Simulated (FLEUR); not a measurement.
FLEUR run on Sn (R-3m, 2 atoms in the cell): self-consistent single point.

Computed with PBE, all-electron FLAPW (FLEUR), scalar-relativistic valence run with FLEUR.

```
CELL_PARAMETERS angstrom
      0.00000     3.25423     3.25423
      3.25423     0.00000     3.25423
      3.25423     3.25423     0.00000
ATOMIC_POSITIONS crystal
  Sn 0.00443 0.00443 0.00443
  Sn 0.25000 0.25000 0.25000
```

Reference input (self-consistent single point, DFT, PBE, all-electron FLAPW (FLEUR), scalar-relativistic valence): Kmax = 4.1 1/bohr; GmaxXC = 12.3 1/bohr; xcFunctional = pbe; jspins = 1; l_soc = F; mode = hist; fermiSmearingEnergy = 0.00073499 Htr; mesh (inpgen div1-3) = 3 3 3; inpgen gamma flag = false; Gmax = 12.3 1/bohr; numbands = 0; maxIterBroyd = 25. This run's input differs from it in these lines:

```diff
@@ -14,3 +14,3 @@
 &comp jspins=1 /
-&kpt div1=3 div2=3 div3=3 /
+&kpt div1=5 div2=5 div3=5 /
 &end /
@@ -34,3 +34,3 @@
    <cell>
-      <bzIntegration valenceElectrons="28.0" mode="hist" fermiSmearingEnergy="0.00073499">
+      <bzIntegration valenceElectrons="28.0" mode="hist" fermiSmearingEnergy="0.00036749">
          <kPointListSelection listName="default-1"/>
```

Log, with long lists cut:

```
      Welcome to FLEUR        (www.flapw.de)
      MaX-Release 8.1          (www.max-centre.eu)

 ========== k-point set info ==========
 Selected k-point list: default-1
 k-point list type: mesh
 5 x 5 x 5
 Number of k points: 19

 ------------Calculation Setup---------------------------
 Number of basis functions:          562
 Instability in determination of fermi-level,
 doubled temperature broading to continue
 Instability in determination of fermi-level,
 doubled temperature broading to continue
 Instability in determination of fermi-level,
 doubled temperature broading to continue
 Instability in determination of fermi-level,
 doubled temperature broading to continue
 Instability in determination of fermi-level,
 doubled temperature broading to continue
 Instability in determination of fermi-level,
 doubled temperature broading to continue
 Instability in determination of fermi-level,
 doubled temperature broading to continue
 Instability in determination of fermi-level,
 doubled temperature broading to continue
 Instability in determination of fermi-level,
 doubled temperature broading to continue
 Instability in determination of fermi-level,
 doubled temperature broading to continue
 Instability in determination of fermi-level,
 doubled temperature broading to continue
 Instability in determination of fermi-level,
 doubled temperature broading to continue
 Instability in determination of fermi-level,
 doubled temperature broading to continue
 Instability in determination of fermi-level,
 doubled temperature broading to continue
 Instability in determination of fermi-level,
 doubled temperature broading to continue
 Instability in determination of fermi-level,
 doubled temperature broading to continue
 Instability in determination of fermi-level,
 doubled temperature broading to continue
 Instability in determination of fermi-level,
 doubled temperature broading to continue
 Instability in determination of fermi-level,
 doubled temperature broading to continue
 Instability in determination of fermi-level,
 doubled temperature broading to continue
 Instability in determination of fermi-level,
 doubled temperature broading to continue
**************FLEUR-Error*****************
Error message: Determination of fermi-level did not converge
Error occurred in subroutine: ef_newton
Hint: change temp. broad., set gauss = T, or use finer k mesh
Error from PE:0/1
 Last known location:
```

The program stopped with an error. 

The starting cell has typed, rounded lattice constants, without a prior relaxation at this level. Its lattice was rescaled by up to half a per cent. One atom was moved a little off its site on purpose. Values depend on the basis (sphere radii, cutoffs, local orbitals), which need not be converged.
